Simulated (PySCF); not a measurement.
Ga(Me)(OH)(OMe), C2H7GaO2, SMILES [O]([Ga]([OH])[CH3])C, CAM-B3LYP/def2-SVP optimised geometry.

```
12

Ga     0.24     0.02     0.00
C      2.19     0.02     0.00
H      2.55     1.05     0.03
H      2.58    -0.47    -0.90
H      2.58    -0.52     0.88
O     -0.86    -1.38     0.00
H     -0.45    -2.26     0.00
O     -0.66     1.55     0.00
C     -2.05     1.68     0.00
H     -2.38     2.26     0.89
H     -2.38     2.24    -0.89
H     -2.58     0.71     0.01
```

Density from PySCF with CAM-B3LYP/def2-TZVP at that geometry.

Minimum of the electron density along straight lines between bonded atoms, close to the bond critical point (lines longer than 1.1 times the sum of covalent radii, or with two minima, are not listed):

| bond | length / Å | ρ at the minimum / e bohr⁻³ | ∇²ρ there / e bohr⁻⁵ | position (fraction from the first atom) |
|---|---|---|---|---|
| Ga1–C2 | 1.945 | 0.119 | … | 0.48 |
| C2–H3 | 1.098 | 0.270 | -0.90 | 0.64 |
| C2–H4 | 1.100 | 0.268 | -0.88 | 0.64 |
| C2–H5 | 1.100 | 0.268 | -0.89 | 0.64 |
| Ga1–O6 | 1.783 | 0.135 | 0.73 | 0.48 |
| O6–H7 | 0.963 | 0.355 | … | 0.80 |
| Ga1–O8 | 1.772 | 0.137 | 0.77 | 0.48 |
| O8–C9 | 1.401 | 0.266 | … | 0.65 |
| C9–H10 | 1.105 | 0.277 | -0.96 | 0.65 |
| C9–H11 | 1.105 | 0.277 | -0.96 | 0.65 |
| C9–H12 | 1.104 | 0.278 | -0.97 | 0.65 |

Question: Fill in the missing entries.

Answer: 
- Ga1–C2, ∇²ρ there / e bohr⁻⁵: 0.19
- O6–H7, ∇²ρ there / e bohr⁻⁵: -2.36
- O8–C9, ∇²ρ there / e bohr⁻⁵: -0.60
